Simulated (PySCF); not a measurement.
Gas-phase reaction: 2 C3H4 (allene) = 2 C2H2 (acetylene) + C2H4

Computed with PySCF and rigid-rotor harmonic-oscillator thermochemistry at 1 bar. 'Table' is the NASA 1993 thermochemical table (part measured, part estimated). † marks an energy on the PBE0/def2-TZVP geometry and frequencies; other levels use their own. MP2 freezes the core. 6-31G* has spherical d functions here. All species are closed-shell singlets. B3LYP is the form with VWN-RPA correlation. MP2 isn't extrapolated to the basis-set limit.

| level | ΔH°(298 K), kJ |
|---|---|
| table | 127.1 |
| B3LYP/6-31G* | 190.7 |
| HF/6-31G* | [?] |
| MP2/def2-TZVPP† | [?] |
| PBE/def2-TZVP† | [?] |
| ωB97M-V/def2-TZVP† | 155.3 |

### Question
Fill in the missing entries.

### Answer

- HF/6-31G*, ΔH°(298 K), kJ: 136.6
- MP2/def2-TZVPP†, ΔH°(298 K), kJ: 118.6
- PBE/def2-TZVP†, ΔH°(298 K), kJ: 191.1
